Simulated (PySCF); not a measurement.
Gas-phase reaction: GaH + 2 CH2 + 2 H = GaH(CH3)2

Method: PySCF energies plus ideal-gas RRHO corrections (1 bar). † marks an energy on the PBE0/def2-TZVP geometry and frequencies; other levels use their own. CCSD(T) freezes the core. Open shells (unrestricted): CH2 (multiplicity 3), H (multiplicity 2); the rest are closed-shell singlets. B3LYP is the form with VWN-RPA correlation. Ga: all electrons, no relativistic terms. Methyl groups turn as free rotors in GaH(CH3)2. GaH, GaH(CH3)2: computed as isolated molecules; such fragments, hydroxides, amides, oligomers or adducts are transient or little studied in the gas. CCSD(T) isn't extrapolated to the basis-set limit; its ΔH°(298 K) is -1326.9 kJ in def2-SVP and -1384.3 kJ in def2-TZVPP. The harmonic model lacks anharmonicity and excited electronic states, which grow with temperature; levels with a mode under 35 cm⁻¹ are left out.

| level | ΔE electronic, kJ | ΔH°(298 K), kJ | ΔS°(298 K), J/K | ΔG°(2500 K), kJ |
|---|---|---|---|---|
| B3LYP/def2-TZVP† | -1431 | -1353 | -500 | -49 |
| BLYP/def2-TZVP† | -1410 | -1331 | -500 | -27 |
| CCSD(T)/def2-SVP† | -1406 | -1327 | -500 | -23 |
| M06-2X/def2-TZVP† | -1454 | -1376 | -500 | -72 |
| PBE/def2-TZVP† | -1455 | -1376 | -500 | -72 |
| PBE0/def2-SVP† | -1453 | -1375 | -500 | -71 |
| PBE0/def2-TZVP | -1448 | -1369 | -500 | -65 |
| LDA/def2-TZVP† | -1663 | -1584 | -500 | -280 |
| ωB97X-V/def2-TZVP† | -1500 | -1421 | -500 | -117 |
ΔH° is lowest at LDA/def2-TZVP† and highest at CCSD(T)/def2-SVP†. No reference value is set beside these.
